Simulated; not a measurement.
Space group Pm-3m (No. 221); a = 3.463 Å, b = 3.463 Å, c = 3.463 Å, α = 90.00°, β = 90.00°, γ = 90.00°

```
atom  site  symmetry       x       y       z
----  ----  --------  ------  ------  ------
Hg      1a      m-3m  0.0000  0.0000  0.0000
S       1b      m-3m  0.5000  0.5000  0.5000
```

All S atoms are moved by 0.15 Å along [110], the rest is kept.

Give the symmetry of the changed crystal and its independent sites.

Orthorhombic, point group mm2 (order 4, from 48), Pearson symbol oS4. Geometry alone; nothing is said of energy. Sites in one of the equivalent settings:

Space group Amm2 (No. 38); a = 3.463 Å, b = c = 4.897 Å, α = β = γ = 90.00°

| atom | site | symmetry | x | y | z |
|---|---|---|---|---|---|
| Hg | 2a | mm2 | 0.0000 | 0.0000 | 0.0000 |
| S | 2b | mm2 | 0.5000 | 0.5000 | 0.0306 |

Relaxed structure: PBE, not spin-polarised, no dispersion term. These elements were put into this structure type; it need not be a real phase. Analysis: spglib and pymatgen, 0.01 Å.
